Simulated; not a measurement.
Input and output of a self-consistent single point for Bi2Te3 (R3m, 5 atoms in the cell) (unnamed code).

Level of theory: PBE (plane waves, PAW; the unnamed code).

```
CELL_PARAMETERS angstrom
     10.29289    -2.20095     0.00000
     10.29289     2.20095     0.00000
      9.82226     0.00000     3.78299
ATOMIC_POSITIONS crystal
  Bi 0.40163 0.40163 0.40163
  Bi 0.60000 0.60000 0.60000
  Te 0.00000 0.00000 0.00000
  Te 0.21000 0.21000 0.21000
  Te 0.79000 0.79000 0.79000
```

Reference input (self-consistent single point, DFT, PBE, plane waves, default PAW files): basis.ecutwfc = 30.9 Ry; kpoints.mp_grid.grid = 5 5 5; hamiltonian.xc = pbe; hamiltonian.pseudopotentials = {kind: paw} (the program's default PAW files); scf.occupations.method = fermi_dirac; scf.occupations.width = 0.0007 Ry. This run's input differs from it in these lines:

Input for the unnamed code:
```diff
@@ -15,3 +15,3 @@
 kpoints:
-  mp_grid: { grid: [5, 5, 5] }
+  mp_grid: { grid: [10, 10, 10] }
 hamiltonian:
```

Log, with long lists cut:

```
SCF iter   1: F=—  HF=-45734.126251 eV  |F-HF|=—  |Δ(HF+E_count)|=         —  Δρ=1.09e-3  dr2=3.02e-3  ethr=1.77e-3  ⟨swp⟩=8.8  Hψ=23587  notcnv=0
all-band conjugate gradients solve this SCF's bands
preconditioner: auto → Resta (q_TF=auto, 2.393 Å⁻¹)
SCF iter   2: F=—  HF=-45734.122592 eV  |F-HF|=—  |Δ(HF+E_count)|=   3.66e-3  Δρ=5.51e-4  dr2=5.65e-4  ethr=3.88e-6  ⟨swp⟩=3.0  Hψ=12615  notcnv=0  defer=212
   [... lines left out ...]
SCF iter   4: F=—  HF=-45734.122827 eV  |F-HF|=—  |Δ(HF+E_count)|=   7.00e-5  Δρ=8.60e-5  dr2=3.01e-5  ethr=1.42e-7  ⟨swp⟩=2.0  Hψ=6588  notcnv=0  defer=212
SCF iter   5: F=—  HF=-45734.122847 eV  |F-HF|=—  |Δ(HF+E_count)|=   2.02e-5  Δρ=4.48e-5  dr2=5.63e-6  ethr=3.86e-8  ⟨swp⟩=2.0  Hψ=6221  notcnv=0  defer=212
SCF iter   6: F=—  HF=-45734.122849 eV  |F-HF|=—  |Δ(HF+E_count)|=   2.21e-6  Δρ=1.08e-5  dr2=2.53e-7  ethr=7.22e-9  ⟨swp⟩=2.0  Hψ=6862  notcnv=0  defer=212
SCF iter   7: F=-45734.122850 eV  HF=-45734.122850 eV  |F-HF|=1.82e-8  |Δ(HF+E_count)|=   3.58e-7  Δρ=2.60e-6  dr2=4.47e-8  ethr=1.28e-10  ⟨swp⟩=10.9  Hψ=26653  notcnv=0
SCF 1 converged in 7 iterations: F = -45734.122850 eV  dr2 = 4.47e-8
Free energy (F): -45734.122850 eV
Internal energy: -45734.122850 eV  (E = F + TS)
E sigma→0 (E₀):  -45734.122850 eV
Fermi energy:    9.265762 eV
--- Forces (eV/Å), atoms counted from 1 ---
  atom   1  Bi    -0.35087201     0.00000000    -0.04365120
  atom   2  Bi     0.06867133     0.00000000     0.00854325
  atom   3  Te     0.06185038    -0.00000000     0.00769467
  atom   4  Te     0.03191412     0.00000000     0.00397036
  atom   5  Te     0.18844374    -0.00000000     0.02344386
--- Stress (GPa, compression-positive) ---
        1.449602      -0.000000      -0.022565
       -0.000000       1.630978       0.000000
       -0.022565       0.000000       1.628171
  P = ⅓ Tr σ = 1.5696 GPa (15.696 kbar)
  The stress holds the Pulay correction. Without it, at fixed plane waves, as pw.x and ABINIT print it: P = 1.5420 GPa
```

The run converged in 7 iterations. Against the reference run the free energy stays essentially unchanged (within 1 meV/atom), the pressure moves little (1.55 to 1.57 GPa), the largest force goes from 0.382 to 0.354 eV/Å and the gap on the mesh moves little (0.298 to 0.292 eV).

The starting cell has typed, rounded lattice constants, without a prior relaxation at this level. Its lattice was rescaled by up to half a per cent. One atom was moved a little off its site on purpose. Spin-orbit coupling is off. The unnamed code's pressure includes its estimate of the finite-basis (Pulay) stress.

Cost on one core of a shared machine: roughly 70 s.
